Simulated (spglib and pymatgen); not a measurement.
**LiBeH$_{3}$: one structure**

Space group C2 (No. 5); a = 9.1385 Å, b = 3.8986 Å, c = 5.1404 Å, α = γ = 90.00°, β = 99.85°

```
atom  site  symmetry       x       y       z
----  ----  --------  ------  ------  ------
Li      4c         1  0.1255  0.9328  0.3676
Be      4c         1  0.2779  0.3752  0.1503
H       4c         1  0.4235  0.4364  0.2764
H       4c         1  0.1780  0.4399  0.3297
H       4c         1  0.2623  0.0077  0.1119
```

Task: List the strongest reflections for Cu Kα radiation (λ = 1.54184 Å).

Result: Simulated powder pattern, Cu Kα, λ = 1.54184 Å (kinematic, ideal powder, no thermal factors, no anomalous dispersion; the 30 strongest lines at most, above 1 %, up to 2θ = 90°):

```json
[
 {"2θ (°)": "19.72", "I/Imax (%)": "100", "hkl": "(200)"},
 {"2θ (°)": "24.10", "I/Imax (%)": "8.4", "hkl": "(-2 0 1)"},
 {"2θ (°)": "24.89", "I/Imax (%)": "41", "hkl": "(110)"},
 {"2θ (°)": "28.70", "I/Imax (%)": "18", "hkl": "(201)"},
 {"2θ (°)": "29.57", "I/Imax (%)": "26", "hkl": "(-1 1 1)"},
 {"2θ (°)": "31.58", "I/Imax (%)": "5.8", "hkl": "(111)"},
 {"2θ (°)": "35.45", "I/Imax (%)": "5.5", "hkl": "(002)"},
 {"2θ (°)": "37.66", "I/Imax (%)": "10", "hkl": "(-2 0 2)"},
 {"2θ (°)": "37.83", "I/Imax (%)": "8.9", "hkl": "(310)"},
 {"2θ (°)": "39.62", "I/Imax (%)": "9.1", "hkl": "(-3 1 1)"},
 {"2θ (°)": "41.00", "I/Imax (%)": "11", "hkl": "(-4 0 1)"},
 {"2θ (°)": "42.30", "I/Imax (%)": "21", "hkl": "(-1 1 2)"},
 {"2θ (°)": "43.92", "I/Imax (%)": "11", "hkl": "(202)"},
 {"2θ (°)": "44.21", "I/Imax (%)": "6.5", "hkl": "(311)"},
 {"2θ (°)": "45.26", "I/Imax (%)": "7.4", "hkl": "(112)"},
 {"2θ (°)": "46.59", "I/Imax (%)": "21", "hkl": "(020)"},
 {"2θ (°)": "46.89", "I/Imax (%)": "4.8", "hkl": "(401)"},
 {"2θ (°)": "51.06", "I/Imax (%)": "5.4", "hkl": "(220)"},
 {"2θ (°)": "54.70", "I/Imax (%)": "5.2", "hkl": "(-2 0 3)"},
 {"2θ (°)": "55.64", "I/Imax (%)": "3.5", "hkl": "(221)"},
 {"2θ (°)": "61.36", "I/Imax (%)": "5.9", "hkl": "(-6 0 1)"},
 {"2θ (°)": "61.39", "I/Imax (%)": "3.7", "hkl": "(-2 2 2)"},
 {"2θ (°)": "62.33", "I/Imax (%)": "11", "hkl": "(511)"},
 {"2θ (°)": "63.77", "I/Imax (%)": "4.9", "hkl": "(-4 2 1)"},
 {"2θ (°)": "65.95", "I/Imax (%)": "5.6", "hkl": "(222)"},
 {"2θ (°)": "74.22", "I/Imax (%)": "5.9", "hkl": "(-5 1 3)"},
 {"2θ (°)": "74.63", "I/Imax (%)": "3.2", "hkl": "(-2 2 3)"},
 {"2θ (°)": "76.03", "I/Imax (%)": "3.2", "hkl": "(403)"},
 {"2θ (°)": "80.42", "I/Imax (%)": "4.1", "hkl": "(-6 2 1)"},
 {"2θ (°)": "83.46", "I/Imax (%)": "3.2", "hkl": "(-1 3 2)"}
]
```

Coordinates from mp-1079676 of the Materials Project (computed, not measured). (spglib and pymatgen; tolerance 0.01 Å.)
